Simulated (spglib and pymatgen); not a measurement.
## Ca2CuAg in Amm2

Space group Amm2 (No. 38); a = 4.3731 Å, b = 4.2355 Å, c = 10.9913 Å, α = 90.00°, β = 90.00°, γ = 90.00°

```tsv
atom	site	symmetry	x	y	z
Ca	2a	mm2	0.0000	0.0000	0.8586
Ca	2b	mm2	0.5000	0.5000	0.6425
Cu	2b	mm2	0.5000	0.5000	0.9337
Ag	2a	mm2	0.0000	0.0000	0.5652
```

Q: Do the factor-group analysis of the Γ-point phonons.

A: Point group mm2, 4 atoms in the primitive cell, 12 modes. Γ = 4A1 + 4B1 + 4B2. Acoustic: A1 + B1 + B2. IR active: 3A1 + 3B1 + 3B2. Raman active: 3A1 + 3B1 + 3B2. Silent: none. (Labels as in phonopy's character tables, standard setting.)

Coordinates from mp-1227346 of the Materials Project (computed, not measured). (spglib and pymatgen; tolerance 0.01 Å.)
